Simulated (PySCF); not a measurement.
Gas-phase reaction: 2 SnH₂F₂ + F₂ → 2 SnHF₃ + 2 H

Method: PySCF energies plus ideal-gas RRHO corrections (1 bar). † marks an energy on the PBE0/def2-TZVP geometry and frequencies. MP2 and CCSD(T) freeze the core. Open shells (unrestricted): H (multiplicity 2); the rest are closed-shell singlets. B3LYP is the form with VWN-RPA correlation. Sn: scalar-relativistic def2 core potential, no spin-orbit coupling. SnH₂F₂, SnHF₃: computed as isolated molecules; such fragments, hydroxides, amides, oligomers or adducts are transient or little studied in the gas. MP2 isn't extrapolated to the basis-set limit. CCSD(T) isn't extrapolated to the basis-set limit.

MP2/def2-SVP† gives ΔH°(298 K) = -236 kJ.

Problem. What do CCSD(T)/def2-TZVPP†, MP2/def2-TZVPP†, B3LYP/def2-TZVP† give?

Solution. CCSD(T)/def2-TZVPP†: -176 kJ; MP2/def2-TZVPP†: -236 kJ; B3LYP/def2-TZVP†: -164 kJ. For scale, ΔH°(298 K) is -236 kJ at this level, -179 kJ at ωB97M-V/def2-TZVP†, and runs from -320 to 85 kJ over the 18 levels computed.
